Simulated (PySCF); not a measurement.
Gas-phase reaction: 2 C2H3Cl = 2 HCl + CH4 + 3 C

Energies from PySCF, thermal terms from the rigid-rotor harmonic-oscillator model, ideal gas at 1 bar. † marks an energy on the PBE0/def2-TZVP geometry and frequencies; other levels use their own. MP2 freezes the core. 6-31G* has spherical d functions here. Open shells (unrestricted): C (multiplicity 3, electronic degeneracy 9); the rest are closed-shell singlets. Spin-orbit splitting is ignored; it lowers the true energy and changes the entropy of C. B3LYP is the form with VWN-RPA correlation. MP2 isn't extrapolated to the basis-set limit; its ΔH°(298 K) is 1834.5 kJ in def2-SVP and 1866.9 kJ in def2-TZVPP. The harmonic model lacks anharmonicity and excited electronic states, which grow with temperature; levels with a mode under 35 cm⁻¹ are left out.

```json
[
 {"level": "B3LYP/6-31G*", "ΔE electronic, kJ": "1902", "ΔH°(298 K), kJ": "1853", "ΔS°(298 K), J/K": "507", "ΔG°(1200 K), kJ": "1229"},
 {"level": "BLYP/def2-TZVP†", "ΔE electronic, kJ": "1894", "ΔH°(298 K), kJ": "1845", "ΔS°(298 K), J/K": "507", "ΔG°(1200 K), kJ": "1218"},
 {"level": "HF/def2-TZVP†", "ΔE electronic, kJ": "1321", "ΔH°(298 K), kJ": "1272", "ΔS°(298 K), J/K": "507", "ΔG°(1200 K), kJ": "646"},
 {"level": "M06-2X/def2-TZVP†", "ΔE electronic, kJ": "1917", "ΔH°(298 K), kJ": "1869", "ΔS°(298 K), J/K": "507", "ΔG°(1200 K), kJ": "1242"},
 {"level": "MP2/def2-SVP†", "ΔE electronic, kJ": "1883", "ΔH°(298 K), kJ": "1834", "ΔS°(298 K), J/K": "507", "ΔG°(1200 K), kJ": "1208"},
 {"level": "MP2/def2-TZVPP†", "ΔE electronic, kJ": "1916", "ΔH°(298 K), kJ": "1867", "ΔS°(298 K), J/K": "507", "ΔG°(1200 K), kJ": "1241"},
 {"level": "PBE/def2-SVP", "ΔE electronic, kJ": "2061", "ΔH°(298 K), kJ": "2015", "ΔS°(298 K), J/K": "506", "ΔG°(1200 K), kJ": "1392"},
 {"level": "PBE0/def2-QZVP†", "ΔE electronic, kJ": "1950", "ΔH°(298 K), kJ": "1901", "ΔS°(298 K), J/K": "507", "ΔG°(1200 K), kJ": "1275"},
 {"level": "PBE0/def2-TZVP", "ΔE electronic, kJ": "1954", "ΔH°(298 K), kJ": "1906", "ΔS°(298 K), J/K": "507", "ΔG°(1200 K), kJ": "1279"},
 {"level": "ωB97X-V/def2-TZVP†", "ΔE electronic, kJ": "1902", "ΔH°(298 K), kJ": "1853", "ΔS°(298 K), J/K": "507", "ΔG°(1200 K), kJ": "1227"}
]
```
ΔH° is lowest at HF/def2-TZVP† and highest at PBE/def2-SVP. No reference value is set beside these.
